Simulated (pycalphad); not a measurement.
Computed with pycalphad from the COST 507 light-alloy database (1999), at 1 atm. These are 1990s assessments: newer ones move some temperatures and phases. Kinetics are ignored, which matters at the lower temperatures.

Molar enthalpy of Al-0.06Li-3.43Mg (at.%) in equilibrium (SER reference):

```
T (°C)  H (kJ/mol)           phases
------  ----------  ---------------
827          33.77           liquid
787          32.49           liquid
747          31.22           liquid
707          29.95           liquid
667          28.67           liquid
627          19.42     fcc + liquid
587          16.00              fcc
547          14.74              fcc
507          13.50              fcc
467          12.30              fcc
427          11.12              fcc
387           9.95              fcc
347           8.81              fcc
307           7.69              fcc
267           6.58              fcc
227           5.49              fcc
187           4.42  fcc + ALMG_BETA
147           3.24  fcc + ALMG_BETA
107           2.11  fcc + ALMG_BETA
```

Cooling from 667 °C to 587 °C, across the freezing range, releases 12.7 kJ/mol, or 471 J/g. The slope is 32 J/(mol K) in the liquid and 32 J/(mol K) just below the solidus, where it includes any heat of precipitation. Liquidus 645 °C, solidus 610 °C. Changes were sought between steps of 40 K, so a narrower field can be missed.

Database names, with the compositions (at.%) that they take in these runs: ALMG_BETA: Al 61 Mg 39.
